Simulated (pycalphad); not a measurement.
Computed with pycalphad from the COST 507 light-alloy database (1999), at 1 atm. These are 1990s assessments: newer ones move some temperatures and phases. Kinetics are ignored, which matters at the lower temperatures.

**Ti-1.12Nb (at.%): equilibrium cooling sequence**

```tsv
T (°C)	phases above	phases below
1669.4	LIQUID	BCC_A2 + LIQUID
1669.3	BCC_A2 + LIQUID	BCC_A2
861.1	BCC_A2	BCC_A2 + HCP_A3
792.6	BCC_A2 + HCP_A3	HCP_A3
470.6	HCP_A3	BCC_A2 + HCP_A3
```

Changes were sought between steps of 40 K, so a narrower field can be missed.

BCC_A2 is bcc; HCP_A3 is hcp.
